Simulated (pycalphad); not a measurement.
Effect of Zn content in Mg-Zn-Cu

CALPHAD calculation (pycalphad, COST 507 light-alloy database (1999)), 1 atm. These are 1990s assessments: newer ones move some temperatures and phases. Phase fractions are per mole of atoms.

```
alloy                       liquidus (K)  first solid  solidus (K)                             phases at 475 K
--------------------------  ------------  -----------  -----------  ------------------------------------------
Mg-0.2649Zn-2.214Cu (wt.%)           915          hcp          750                        hcp 0.97, CUMG2 0.03
Mg-0.4234Zn-2.212Cu (wt.%)           915          hcp          744  hcp 0.97, CUMG2 0.02, LAVES_C15 under 0.01
Mg-0.5552Zn-2.21Cu (wt.%)            914          hcp          740  hcp 0.97, CUMG2 0.02, LAVES_C15 under 0.01
Mg-0.8445Zn-2.206Cu (wt.%)           913          hcp          729        hcp 0.97, CUMG2 0.02, LAVES_C15 0.01
Mg-1.107Zn-2.202Cu (wt.%)            913          hcp          720        hcp 0.97, CUMG2 0.02, LAVES_C15 0.01
Mg-1.654Zn-2.195Cu (wt.%)            911          hcp          714        hcp 0.97, LAVES_C15 0.01, CUMG2 0.01
```

Database names, with the compositions (at.%) that they take in these runs: CUMG2: Mg 67 Cu 33; LAVES_C15: Zn 32-36 Mg 33 Cu 30-34.
